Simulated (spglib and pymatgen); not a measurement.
The cell below is in an arbitrary setting: basis, origin, orientation and order of atoms are not standard.

```yaml
crystal:
  lattice:
    - [6.44621, -3.74120, -9.44682]
    - [6.44621, 3.74120, 0.00000]
    - [6.44621, -3.74120, 0.00000]
  atoms:
    - { symbol: Er, position: [0.83604, 0.52741, 0.94359] }
    - { symbol: Er, position: [0.83604, 0.85593, 0.27211] }
    - { symbol: Er, position: [0.33604, 0.18829, 0.43975] }
    - { symbol: Er, position: [0.33604, 0.85977, 0.11123] }
    - { symbol: Ga, position: [0.66429, 0.19243, 0.11198] }
    - { symbol: Ga, position: [0.50779, 0.52327, 0.27136] }
    - { symbol: Ga, position: [0.83604, 0.19502, 0.39564] }
    - { symbol: Ga, position: [0.16429, 0.52327, 0.61486] }
    - { symbol: Ga, position: [0.16429, 0.85641, 0.94800] }
    - { symbol: Ga, position: [0.50779, 0.85641, 0.60450] }
    - { symbol: Ga, position: [0.33604, 0.31182, 0.77884] }
    - { symbol: Ga, position: [0.51861, 0.19202, 0.92493] }
    - { symbol: Ga, position: [0.00779, 0.19243, 0.76848] }
    - { symbol: Ga, position: [0.65347, 0.52368, 0.45841] }
    - { symbol: Ga, position: [0.01861, 0.52368, 0.09327] }
    - { symbol: Ga, position: [0.15347, 0.19202, 0.29007] }
    - { symbol: Ga, position: [0.66429, 0.85929, 0.77884] }
    - { symbol: Ga, position: [0.00779, 0.85929, 0.43534] }
    - { symbol: Ga, position: [0.33604, 0.73013, 0.56939] }
    - { symbol: Ga, position: [0.83604, 0.40388, 0.60450] }
    - { symbol: Ga, position: [0.33604, 0.52068, 0.98770] }
    - { symbol: Ga, position: [0.83604, 0.98557, 0.81395] }
    - { symbol: Rh, position: [0.08604, 0.85785, 0.69167] }
    - { symbol: Rh, position: [0.08604, 0.18630, 0.02012] }
    - { symbol: Rh, position: [0.58604, 0.18630, 0.52012] }
    - { symbol: Rh, position: [0.58604, 0.52940, 0.86322] }
    - { symbol: Rh, position: [0.08604, 0.52940, 0.36322] }
    - { symbol: Rh, position: [0.58604, 0.85785, 0.19167] }
```

Reduce this cell to its standard setting and name the space group.

Orthorhombic, point group mmm, Pearson symbol oS56; the primitive cell holds 28 atoms. Sites, in one of the equivalent choices of origin:

Space group Cmcm (No. 63); a = 12.892 Å, b = 7.482 Å, c = 9.447 Å, α = β = γ = 90.00°

```json
[
 {"atom": "Er", "site": "8g", "symmetry": "..m", "x": "0.3357", "y": "0.3338", "z": "0.2500"},
 {"atom": "Ga", "site": "4c", "symmetry": "m2m", "x": "0.0000", "y": "0.1277", "z": "0.2500"},
 {"atom": "Ga", "site": "16h", "symmetry": "1", "x": "0.1666", "y": "0.1680", "z": "0.0782"},
 {"atom": "Ga", "site": "8f", "symmetry": "m..", "x": "0.0000", "y": "0.6658", "z": "0.0674"},
 {"atom": "Ga", "site": "8g", "symmetry": "..m", "x": "0.1044", "y": "0.4416", "z": "0.2500"},
 {"atom": "Rh", "site": "8e", "symmetry": "2..", "x": "0.3285", "y": "0.0000", "z": "0.0000"},
 {"atom": "Rh", "site": "4a", "symmetry": "2/m..", "x": "0.0000", "y": "0.0000", "z": "0.0000"}
]
```

Coordinates from mp-1213067 of the Materials Project (computed, not measured). Worked out with spglib and pymatgen to 0.01 Å.
